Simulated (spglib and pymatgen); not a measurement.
A powder of Ba2CuWO6 is tetragonal.

Simulated powder pattern, Cu Kα, λ = 1.54184 Å (kinematic, ideal powder, no thermal factors, no anomalous dispersion; the 18 strongest lines at most, above 1 %, up to 2θ = 90°):

| 2θ (°) | I/Imax (%) |
|---|---|
| 18.64 | 20 |
| 30.08 | 100 |
| 31.80 | 43 |
| 34.07 | 2.9 |
| 37.11 | 7.1 |
| 37.79 | 2.5 |
| 40.40 | 17 |
| 45.59 | 25 |
| 52.31 | 21 |
| 55.59 | 36 |
| 62.53 | 18 |
| 66.45 | 7.7 |
| 67.14 | 11 |
| 74.64 | 7.7 |
| 75.56 | 7.4 |
| 80.73 | 8.6 |
| 84.94 | 12 |
| 89.37 | 9.9 |

Task: What lattice and cell parameters give these lines?

Result: Centring I, a = b = 5.6279 Å, c = 8.9311 Å, α = β = γ = 90.00°. Lines: 18.64° (101), 30.08° (112), 31.80° (200), 34.07° (103), 37.11° (211), 37.79° (202), 40.40° (004), 45.59° (220), 52.31° (204), 55.59° (312), 62.53° (224), 66.45° (400), 67.14° (116), 74.64° (332), 75.56° (420), 80.73° (404), 84.94° (316), 89.37° (424). The structure behind the pattern has space group I4/mmm (No. 139); the lines alone need not fix it.

Coordinates from mp-551613 of the Materials Project (computed, not measured). (spglib and pymatgen; tolerance 0.01 Å.)
